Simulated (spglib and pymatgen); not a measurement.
Space group C2/c (No. 15); a = 15.162 Å, b = 6.486 Å, c = 7.074 Å, α = γ = 90.00°, β = 95.45°

| atom | site | symmetry | x | y | z |
|---|---|---|---|---|---|
| Li | 4d | -1 | 0.2500 | 0.2500 | 0.5000 |
| Yb | 8f | 1 | 0.1030 | 0.2278 | 0.0692 |
| Cl | 8f | 1 | 0.0906 | 0.3824 | 0.4235 |
| Cl | 4e | 2 | 0.0000 | 0.0643 | 0.7500 |
| Cl | 8f | 1 | 0.2813 | 0.4268 | 0.1823 |

**Question.** Decompose the zone-centre vibrations into irreducible representations and say which are IR or Raman active.

**Answer.** Point group 2/m, 16 atoms in the primitive cell, 48 modes. Γ = 10Ag + 11Bg + 13Au + 14Bu. Acoustic: Au + 2Bu. IR active: 12Au + 12Bu. Raman active: 10Ag + 11Bg. Silent: none. (Labels as in phonopy's character tables, standard setting.)

The structure is the DFT-relaxed one (GGA, GGA+U or r2SCAN) of Materials Project entry mp-23421. Analysis: spglib and pymatgen, 0.01 Å.
